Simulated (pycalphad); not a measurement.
**Effect of W content in Al-W**

Source of the numbers: pycalphad with the COST 507 light-alloy database (1999); pressure 1 atm. These are 1990s assessments: newer ones move some temperatures and phases. Phase fractions are per mole of atoms.

```
alloy             liquidus (°C)  first solid  solidus (°C)       phases at 602 °C
----------------  -------------  -----------  ------------  ---------------------
Al-7.225W (wt.%)           1062         AL4W           660   fcc 0.86, AL12W 0.14
Al-13.61W (wt.%)           1155         AL4W           660   fcc 0.71, AL12W 0.29
Al-19.3W (wt.%)            1207         AL4W           660   fcc 0.56, AL12W 0.44
Al-33.14W (wt.%)           1283         AL4W           660   AL12W 0.88, fcc 0.12
Al-40.38W (wt.%)           1308         AL4W           696  AL12W 0.85, AL5W 0.15
```

Database names, with the compositions (at.%) that they take in these runs: AL4W: Al 80 W 20; AL5W: Al 83 W 17; AL12W: Al 92 W 8.
